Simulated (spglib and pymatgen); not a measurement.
LuFeB4 in Pbam

Space group Pbam (No. 55); a = 5.828 Å, b = 11.277 Å, c = 3.322 Å, α = β = γ = 90.00°

```csv
atom,site,symmetry,x,y,z
Lu,4g,..m,0.1277,0.1504,0.0000
Fe,4g,..m,0.1355,0.4110,0.0000
B,4h,..m,0.2854,0.3154,0.5000
B,4h,..m,0.3630,0.4681,0.5000
B,4h,..m,0.3875,0.0463,0.5000
B,4h,..m,0.4766,0.1911,0.5000
```

Problem. How many optical modes are there at Γ, of which symmetry, and which show in IR and Raman spectra?

Solution. Point group mmm, 24 atoms in the primitive cell, 72 modes. Γ = 12Ag + 12B1g + 6B2g + 6B3g + 6Au + 6B1u + 12B2u + 12B3u. Acoustic: B1u + B2u + B3u. IR active: 5B1u + 11B2u + 11B3u. Raman active: 12Ag + 12B1g + 6B2g + 6B3g. Silent: 6Au. (Labels as in phonopy's character tables, standard setting.)

Structure: Materials Project mp-1191710, relaxed with DFT. By spglib and pymatgen, symprec 0.01 Å.
